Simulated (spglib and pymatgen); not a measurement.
## BaZnMoF₇ in P2₁/c

Space group P2₁/c (No. 14); a = 5.785 Å, b = 10.250 Å, c = 9.911 Å, α = 90.00°, β = 92.65°, γ = 90.00°

```csv
atom,site,symmetry,x,y,z
Ba,4e,1,0.7357,0.1766,0.0029
Zn,4e,1,0.3085,0.3970,0.1906
Mo,4e,1,0.1953,0.1113,0.3147
F,4e,1,0.1284,0.5527,0.1189
F,4e,1,0.6308,0.4401,0.1241
F,4e,1,0.4923,0.2115,0.2514
F,4e,1,0.1032,0.0394,0.1242
F,4e,1,0.2618,0.3012,0.0070
F,4e,1,0.0207,0.2842,0.2503
F,4e,1,0.3950,0.4580,0.3730
```

Question: How many optical modes are there at Γ, of which symmetry, and which show in IR and Raman spectra?

Answer: Point group 2/m, 40 atoms in the primitive cell, 120 modes. Γ = 30Ag + 30Bg + 30Au + 30Bu. Acoustic: Au + 2Bu. IR active: 29Au + 28Bu. Raman active: 30Ag + 30Bg. Silent: none. (Labels as in phonopy's character tables, standard setting.)

The structure is the DFT-relaxed one (GGA, GGA+U or r2SCAN) of Materials Project entry mp-1047902. (spglib and pymatgen; tolerance 0.01 Å.)
